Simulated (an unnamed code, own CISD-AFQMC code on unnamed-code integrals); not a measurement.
CHNO, SMILES `N#CO` (charge 0, multiplicity 1).

Cartesian coordinates (Å):
SMILES: C(O)#N
```xyz
4

N      1.5875     0.1308    -0.3177
C      0.4742    -0.0940    -0.1206
O     -0.7561    -0.4144     0.0997
H     -1.3056     0.3776     0.1664
```
Charge 0, spin multiplicity 1.

Frozen-core energies in cc-pVDZ from the unnamed code at a geometry from PBE0-D3(BJ)/def2-TZVP; the HF reference has <S^2> = 0.00 and the T1 diagnostic is 0.014.

```json
[
 {"level": "HF", "energy (Ha)": "-167.74101"},
 {"level": "MP2", "energy (Ha)": "-168.20414"},
 {"level": "CCSD", "energy (Ha)": "-168.21244"}
]
```

Problem. Estimate the energies of CCSD(T), CCSDT, phaseless AFQMC, CISD trial (own CISD-AFQMC code on the unnamed code integrals; ±0.40 mHa) and CCSDT(Q), and give each level's difference from CCSDT(Q).

Solution. 
```csv
level,energy (Ha),difference from CCSDT(Q) (mHa)
MP2,-168.20414,27.04
CCSD,-168.21244,18.74
CCSD(T),-168.22896,2.21
CCSDT,-168.22916,2.02
"phaseless AFQMC, CISD trial (own CISD-AFQMC code on the unnamed code integrals; ±0.40 mHa)",-168.23095,0.22
CCSDT(Q),-168.23118,0.00
```
